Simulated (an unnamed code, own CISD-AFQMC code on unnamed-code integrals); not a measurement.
HS2, SMILES `[S+]S` (triplet; the order of the spin states depends on the level) (charge 1, multiplicity 3). This triplet lies 0.40 eV above the relaxed singlet at the level composite: frozen-core CCSD(T) with HF/cc-pV5Z and the correlation energy extrapolated as X^-3 from cc-pVQZ and cc-pV5Z, plus phaseless AFQMC minus CCSD(T) in cc-pVTZ // B3LYP-D3(BJ)/def2-TZVP (unnamed code); other levels give the other order.

Cartesian coordinates (Å):
SMILES: S[S+]
```xyz
3

S      1.4105    -0.2462     0.0000
S     -0.3253     0.6903     0.0000
H     -1.0853    -0.4441     0.0000
```
Charge +1, spin multiplicity 3.

Frozen-core energies in cc-pVDZ from the unnamed code at a geometry from B3LYP-D3(BJ)/def2-TZVP; the HF reference has <S^2> = 2.03 and the T1 diagnostic is 0.021.

```csv
level,energy (Ha)
HF,-795.31336
MP2,-795.54130
CCSD,-795.57420
CCSD(T),-795.58317
```

**Question.** Estimate the energies of CCSDT, phaseless AFQMC, CISD trial (own CISD-AFQMC code on the unnamed code integrals; ±0.40 mHa) and CCSDT(Q), and give each level's difference from CCSDT(Q).

**Answer.** 
```json
[
 {"level": "MP2", "energy (Ha)": "-795.54130", "difference from CCSDT(Q) (mHa)": "43.73"},
 {"level": "CCSD", "energy (Ha)": "-795.57420", "difference from CCSDT(Q) (mHa)": "10.82"},
 {"level": "CCSD(T)", "energy (Ha)": "-795.58317", "difference from CCSDT(Q) (mHa)": "1.86"},
 {"level": "CCSDT", "energy (Ha)": "-795.58426", "difference from CCSDT(Q) (mHa)": "0.76"},
 {"level": "phaseless AFQMC, CISD trial (own CISD-AFQMC code on the unnamed code integrals; ±0.40 mHa)", "energy (Ha)": "-795.58431", "difference from CCSDT(Q) (mHa)": "0.72"},
 {"level": "CCSDT(Q)", "energy (Ha)": "-795.58503", "difference from CCSDT(Q) (mHa)": "0.00"}
]
```
